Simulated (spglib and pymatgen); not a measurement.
**Dy₂SO₂ in P6₃/mmc**

Space group P6₃/mmc (No. 194); a = 3.7731 Å, b = 3.7731 Å, c = 13.3098 Å, α = 90.00°, β = 90.00°, γ = 120.00°

```json
[
 {"atom": "Dy", "site": "4f", "symmetry": "3m.", "x": "0.6667", "y": "0.3333", "z": "0.1076"},
 {"atom": "S", "site": "2b", "symmetry": "-6m2", "x": "0.0000", "y": "0.0000", "z": "0.2500"},
 {"atom": "O", "site": "4f", "symmetry": "3m.", "x": "0.3333", "y": "0.6667", "z": "0.0645"}
]
```

Q: Generate every atomic position in the conventional cell.

A: 10 atoms, in fractional coordinates:

| atom | x | y | z |
|---|---|---|---|
| Dy | 0.3333 | 0.6667 | 0.6076 |
| Dy | 0.3333 | 0.6667 | 0.8924 |
| Dy | 0.6667 | 0.3333 | 0.1076 |
| Dy | 0.6667 | 0.3333 | 0.3924 |
| S | 0.0000 | 0.0000 | 0.2500 |
| S | 0.0000 | 0.0000 | 0.7500 |
| O | 0.3333 | 0.6667 | 0.0645 |
| O | 0.3333 | 0.6667 | 0.4355 |
| O | 0.6667 | 0.3333 | 0.5645 |
| O | 0.6667 | 0.3333 | 0.9355 |

Structure: Materials Project mp-768175, relaxed with DFT. Worked out with spglib and pymatgen to 0.01 Å.
